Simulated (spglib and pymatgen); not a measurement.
## YMg2Cu9 structure problem

Space group P6₃/mmc (No. 194); a = b = 4.9617 Å, c = 16.0413 Å, α = β = 90.00°, γ = 120.00°

```
atom  site  symmetry       x       y       z
----  ----  --------  ------  ------  ------
Y       2d      -6m2  0.6667  0.3333  0.2500
Mg      4f       3m.  0.6667  0.3333  0.0322
Cu      2c      -6m2  0.3333  0.6667  0.2500
Cu     12k       .m.  0.1678  0.3356  0.1233
Cu      2b      -6m2  0.0000  0.0000  0.2500
Cu      2a      -3m.  0.0000  0.0000  0.0000
```

List the strongest reflections for Mo Kα radiation (λ = 0.71073 Å).

Simulated powder pattern, Mo Kα, λ = 0.71073 Å (kinematic, ideal powder, no thermal factors, no anomalous dispersion; the 30 strongest lines at most, above 1 %, up to 2θ = 45°):

```json
[
 {"2θ (°)": "5.08", "d (Å)": "8.021", "I/Imax (%)": "18", "hkl": "(0002)"},
 {"2θ (°)": "9.49", "d (Å)": "4.297", "I/Imax (%)": "13", "hkl": "(1 0 -1 0)"},
 {"2θ (°)": "9.82", "d (Å)": "4.151", "I/Imax (%)": "8.6", "hkl": "(1 0 -1 1)"},
 {"2θ (°)": "10.77", "d (Å)": "3.788", "I/Imax (%)": "6.6", "hkl": "(1 0 -1 2)"},
 {"2θ (°)": "12.18", "d (Å)": "3.349", "I/Imax (%)": "10.0", "hkl": "(1 0 -1 3)"},
 {"2θ (°)": "15.89", "d (Å)": "2.571", "I/Imax (%)": "15", "hkl": "(1 0 -1 5)"},
 {"2θ (°)": "16.47", "d (Å)": "2.481", "I/Imax (%)": "16", "hkl": "(1 1 -2 0)"},
 {"2θ (°)": "17.25", "d (Å)": "2.370", "I/Imax (%)": "8.2", "hkl": "(1 1 -2 2)"},
 {"2θ (°)": "19.04", "d (Å)": "2.148", "I/Imax (%)": "7.2", "hkl": "(2 0 -2 0)"},
 {"2θ (°)": "19.21", "d (Å)": "2.129", "I/Imax (%)": "36", "hkl": "(2 0 -2 1)"},
 {"2θ (°)": "19.39", "d (Å)": "2.110", "I/Imax (%)": "100", "hkl": "(1 1 -2 4)"},
 {"2θ (°)": "20.24", "d (Å)": "2.022", "I/Imax (%)": "5.5", "hkl": "(1 0 -1 7)"},
 {"2θ (°)": "20.42", "d (Å)": "2.005", "I/Imax (%)": "33", "hkl": "(0008)"},
 {"2θ (°)": "20.54", "d (Å)": "1.994", "I/Imax (%)": "28", "hkl": "(2 0 -2 3)"},
 {"2θ (°)": "21.63", "d (Å)": "1.894", "I/Imax (%)": "20", "hkl": "(2 0 -2 4)"},
 {"2θ (°)": "22.54", "d (Å)": "1.819", "I/Imax (%)": "5.2", "hkl": "(1 1 -2 6)"},
 {"2θ (°)": "22.56", "d (Å)": "1.817", "I/Imax (%)": "4.5", "hkl": "(1 0 -1 8)"},
 {"2θ (°)": "22.96", "d (Å)": "1.785", "I/Imax (%)": "9.1", "hkl": "(2 0 -2 5)"},
 {"2θ (°)": "26.21", "d (Å)": "1.567", "I/Imax (%)": "11", "hkl": "(2 0 -2 7)"},
 {"2θ (°)": "26.34", "d (Å)": "1.559", "I/Imax (%)": "4.5", "hkl": "(1 1 -2 8)"},
 {"2θ (°)": "28.39", "d (Å)": "1.449", "I/Imax (%)": "5.2", "hkl": "(2 1 -3 5)"},
 {"2θ (°)": "30.03", "d (Å)": "1.372", "I/Imax (%)": "9.8", "hkl": "(2 0 -2 9)"},
 {"2θ (°)": "30.55", "d (Å)": "1.349", "I/Imax (%)": "24", "hkl": "(3 0 -3 4)"},
 {"2θ (°)": "30.59", "d (Å)": "1.347", "I/Imax (%)": "4.3", "hkl": "(1 1 -2 10)"},
 {"2θ (°)": "33.30", "d (Å)": "1.240", "I/Imax (%)": "23", "hkl": "(2 2 -4 0)"},
 {"2θ (°)": "34.26", "d (Å)": "1.207", "I/Imax (%)": "6.1", "hkl": "(2 0 -2 11)"},
 {"2θ (°)": "35.15", "d (Å)": "1.177", "I/Imax (%)": "10", "hkl": "(1 1 -2 12)"},
 {"2θ (°)": "36.49", "d (Å)": "1.135", "I/Imax (%)": "4.4", "hkl": "(2 0 -2 12)"},
 {"2θ (°)": "39.37", "d (Å)": "1.055", "I/Imax (%)": "22", "hkl": "(2 2 -4 8)"},
 {"2θ (°)": "42.65", "d (Å)": "0.977", "I/Imax (%)": "5.1", "hkl": "(3 0 -3 12)"}
]
```

The structure is the DFT-relaxed one (GGA, GGA+U or r2SCAN) of Materials Project entry mp-13218. (spglib and pymatgen; tolerance 0.01 Å.)
